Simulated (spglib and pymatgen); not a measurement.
Simulated powder pattern, Cu Kα, λ = 1.54184 Å (kinematic, ideal powder, no thermal factors, no anomalous dispersion; the 14 strongest lines at most, above 1 %, up to 2θ = 90°):

| 2θ (°) | I/Imax (%) |
|---|---|
| 14.28 | 44 |
| 19.07 | 36 |
| 22.92 | 20 |
| 24.78 | 100 |
| 25.14 | 23 |
| 25.34 | 48 |
| 25.84 | 42 |
| 27.13 | 48 |
| 28.59 | 35 |
| 28.77 | 16 |
| 28.96 | 36 |
| 29.76 | 17 |
| 35.18 | 26 |
| 42.83 | 21 |

Question: Pick the candidate that matches the pattern.
A. K2Cr4CoH4O16, P-1 (No. 2), a = 6.9648 Å, b = 7.8299 Å, c = 7.9869 Å, α = 89.86°, β = 81.68°, γ = 63.75°
B. K2ZnCr4H4O16, P-1 (No. 2), a = 6.8969 Å, b = 7.8424 Å, c = 8.0046 Å, α = 89.33°, β = 81.68°, γ = 64.12°
C. K2CoP2H6O8, C2/m (No. 12), a = 12.8305 Å, b = 5.3663 Å, c = 7.4677 Å, α = γ = 90.00°, β = 114.92°
D. K2CoH2(SeO5)2, P-1 (No. 2), a = 5.4836 Å, b = 6.6417 Å, c = 7.6715 Å, α = 108.58°, β = 95.52°, γ = 104.96°

Answer: A, K2Cr4CoH4O16, P-1 (No. 2), a = 6.9648 Å, b = 7.8299 Å, c = 7.9869 Å, α = 89.86°, β = 81.68°, γ = 63.75°

Other candidates: K2ZnCr4H4O16, DFT-relaxed, Materials Project mp-697882; K2CoP2H6O8, DFT-relaxed, Materials Project mp-1188582; K2CoH2(SeO5)2, DFT-relaxed, Materials Project mp-690515.

Structure: Materials Project mp-601334, relaxed with DFT. By spglib and pymatgen, symprec 0.01 Å.
